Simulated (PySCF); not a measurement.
Gas-phase reaction: GeHCl + 2 GeH₄ + 2 Cl ⇌ 3 GeH₃Cl

Computed with PySCF and rigid-rotor harmonic-oscillator thermochemistry at 1 bar. † marks an energy on the PBE0/def2-TZVP geometry and frequencies. CCSD(T) freezes the core. Open shells (unrestricted): Cl (multiplicity 2, electronic degeneracy 6); the rest are closed-shell singlets. Spin-orbit splitting is ignored; it lowers the true energy and changes the entropy of Cl. B3LYP is the form with VWN-RPA correlation. Ge: all electrons, no relativistic terms. GeHCl: computed as isolated molecules; such fragments, hydroxides, amides, oligomers or adducts are transient or little studied in the gas. CCSD(T) isn't extrapolated to the basis-set limit; its ΔH°(298 K) is -591.3 kJ in def2-SVP and -643.8 kJ in def2-TZVPP. The harmonic model lacks anharmonicity and excited electronic states, which grow with temperature; levels with a mode under 35 cm⁻¹ are left out.

ΔH° and ΔS° at 298 K: B3LYP/def2-TZVP† -606 kJ, -244 J/K; BLYP/def2-TZVP† -584 kJ, -244 J/K; CCSD(T)/def2-TZVPP† -644 kJ, -244 J/K; M06-2X/def2-TZVP† -681 kJ, -244 J/K.

**Question.** With the heat capacities included, give log10 K (1 bar) at 600, 1000, 1800, 2000, 2500 K from B3LYP/def2-TZVP†, BLYP/def2-TZVP†, CCSD(T)/def2-TZVPP†, M06-2X/def2-TZVP†.

**Answer.** 
| T (K) | B3LYP/def2-TZVP† | BLYP/def2-TZVP† | CCSD(T)/def2-TZVPP† | M06-2X/def2-TZVP† |
|---|---|---|---|---|
| 600 | 40.0 | 38.0 | 43.3 | 46.5 |
| 1000 | 18.9 | 17.7 | 20.9 | 22.8 |
| 1800 | 4.9 | 4.2 | 6.0 | 7.1 |
| 2000 | 3.1 | 2.6 | 4.1 | 5.1 |
| 2500 | 0.0 | -0.4 | 0.8 | 1.6 |
